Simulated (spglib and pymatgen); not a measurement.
```yaml
crystal:
  lattice:
    - [5.94505, -3.13169, 0.00000]
    - [5.94505, 3.13169, 0.00000]
    - [-2.41175, 0.00000, 11.75290]
  atoms:
    - { symbol: Ta, position: [0.50000, 0.00000, 0.00000] }
    - { symbol: Ta, position: [0.00000, 0.50000, 0.50000] }
    - { symbol: Tl, position: [0.08064, 0.91936, 0.25000] }
    - { symbol: Tl, position: [0.91936, 0.08064, 0.75000] }
    - { symbol: Cl, position: [0.52487, 0.31749, 0.10636] }
    - { symbol: Cl, position: [0.47513, 0.68251, 0.89364] }
    - { symbol: Cl, position: [0.68251, 0.47513, 0.39364] }
    - { symbol: Cl, position: [0.31749, 0.52487, 0.60636] }
    - { symbol: Cl, position: [0.61791, 0.80637, 0.16777] }
    - { symbol: Cl, position: [0.38209, 0.19363, 0.83223] }
    - { symbol: Cl, position: [0.19363, 0.38209, 0.33223] }
    - { symbol: Cl, position: [0.80637, 0.61791, 0.66777] }
    - { symbol: Cl, position: [0.20630, 0.08880, 0.53236] }
    - { symbol: Cl, position: [0.79370, 0.91120, 0.46764] }
    - { symbol: Cl, position: [0.91120, 0.79370, 0.96764] }
    - { symbol: Cl, position: [0.08880, 0.20630, 0.03236] }
```

Problem. Write the same structure as an XYZ file.

Solution. 
```xyz
16
Lattice="5.9450 -3.1317 0.0000 5.9450 3.1317 0.0000 -2.4118 0.0000 11.7529" Properties=species:S:1:pos:R:3 pbc="T T T"
Ta     2.9725    -1.5658     0.0000
Ta     1.7666     1.5658     5.8764
Tl     5.3421     2.6266     2.9382
Tl     4.1362    -2.6266     8.8147
Cl     4.7514    -0.6494     1.2500
Cl     4.7270     0.6494    10.5029
Cl     5.9329    -0.6494     4.6264
Cl     3.5455     0.6494     7.1265
Cl     8.0628     0.5902     1.9718
Cl     1.4155    -0.5902     9.7811
Cl     2.6214     0.5902     3.9047
Cl     6.8569    -0.5902     7.8482
Cl     0.4705    -0.3680     6.2568
Cl     9.0079     0.3680     5.4961
Cl     7.8020    -0.3680    11.3726
Cl     1.6763     0.3680     0.3803
```

Coordinates from mp-1208560 of the Materials Project (computed, not measured). Analysis: spglib and pymatgen, 0.01 Å.
